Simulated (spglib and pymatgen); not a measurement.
**LiFeSbO₄ in Imma**

Space group Imma (No. 74); a = 6.093 Å, b = 6.234 Å, c = 8.980 Å, α = β = γ = 90.00°

| atom | site | symmetry | x | y | z |
|---|---|---|---|---|---|
| Li | 4e | mm2 | 0.0000 | 0.7500 | 0.1472 |
| Fe | 4c | .2/m. | 0.2500 | 0.2500 | 0.2500 |
| Sb | 4b | 2/m.. | 0.0000 | 0.0000 | 0.5000 |
| O | 8i | .m. | 0.2753 | 0.2500 | 0.0008 |
| O | 8h | m.. | 0.0000 | 0.0148 | 0.2803 |

Question: Generate every atomic position in the conventional cell.

Answer: 28 atoms, in fractional coordinates:

| atom | x | y | z |
|---|---|---|---|
| Li | 0.0000 | 0.2500 | 0.8528 |
| Li | 0.0000 | 0.7500 | 0.1472 |
| Li | 0.5000 | 0.2500 | 0.6472 |
| Li | 0.5000 | 0.7500 | 0.3528 |
| Fe | 0.2500 | 0.2500 | 0.2500 |
| Fe | 0.2500 | 0.7500 | 0.7500 |
| Fe | 0.7500 | 0.2500 | 0.2500 |
| Fe | 0.7500 | 0.7500 | 0.7500 |
| Sb | 0.0000 | 0.0000 | 0.5000 |
| Sb | 0.0000 | 0.5000 | 0.5000 |
| Sb | 0.5000 | 0.0000 | 0.0000 |
| Sb | 0.5000 | 0.5000 | 0.0000 |
| O | 0.2247 | 0.2500 | 0.4992 |
| O | 0.2247 | 0.7500 | 0.5008 |
| O | 0.2753 | 0.2500 | 0.0008 |
| O | 0.2753 | 0.7500 | 0.9992 |
| O | 0.7247 | 0.2500 | 0.0008 |
| O | 0.7247 | 0.7500 | 0.9992 |
| O | 0.7753 | 0.2500 | 0.4992 |
| O | 0.7753 | 0.7500 | 0.5008 |
| O | 0.0000 | 0.0148 | 0.2803 |
| O | 0.0000 | 0.4852 | 0.2803 |
| O | 0.0000 | 0.5148 | 0.7197 |
| O | 0.0000 | 0.9852 | 0.7197 |
| O | 0.5000 | 0.0148 | 0.2197 |
| O | 0.5000 | 0.4852 | 0.2197 |
| O | 0.5000 | 0.5148 | 0.7803 |
| O | 0.5000 | 0.9852 | 0.7803 |

Structure: Materials Project mp-774920, relaxed with DFT. Worked out with spglib and pymatgen to 0.01 Å.
